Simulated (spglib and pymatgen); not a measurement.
**MnNiP in Pnma**

```cif
data_Mn4Ni4P4
_chemical_formula_sum 'Mn4 Ni4 P4'
_space_group_name_H-M_alt 'Pnma'
_space_group_IT_number 62
_space_group_name_Hall '-P 2ac 2n'
_cell_length_a 6.01140
_cell_length_b 3.60774
_cell_length_c 6.75525
_cell_angle_alpha 90.000
_cell_angle_beta 90.000
_cell_angle_gamma 90.000
loop_
_atom_site_label
_atom_site_type_symbol
_atom_site_symmetry_multiplicity
_atom_site_Wyckoff_symbol
_atom_site_fract_x
_atom_site_fract_y
_atom_site_fract_z
_atom_site_occupancy
Mn1 Mn 4 c 0.02417 0.25000 0.17365 1
Ni1 Ni 4 c 0.14159 0.25000 0.55951 1
P1 P 4 c 0.23494 0.75000 0.37438 1
```

**Question.** Do the factor-group analysis of the Γ-point phonons.

**Answer.** Point group mmm, 12 atoms in the primitive cell, 36 modes. Γ = 6Ag + 3B1g + 6B2g + 3B3g + 3Au + 6B1u + 3B2u + 6B3u. Acoustic: B1u + B2u + B3u. IR active: 5B1u + 2B2u + 5B3u. Raman active: 6Ag + 3B1g + 6B2g + 3B3g. Silent: 3Au. (Labels as in phonopy's character tables, standard setting.)

Coordinates from mp-1102690 of the Materials Project (computed, not measured). Analysis: spglib and pymatgen, 0.01 Å.
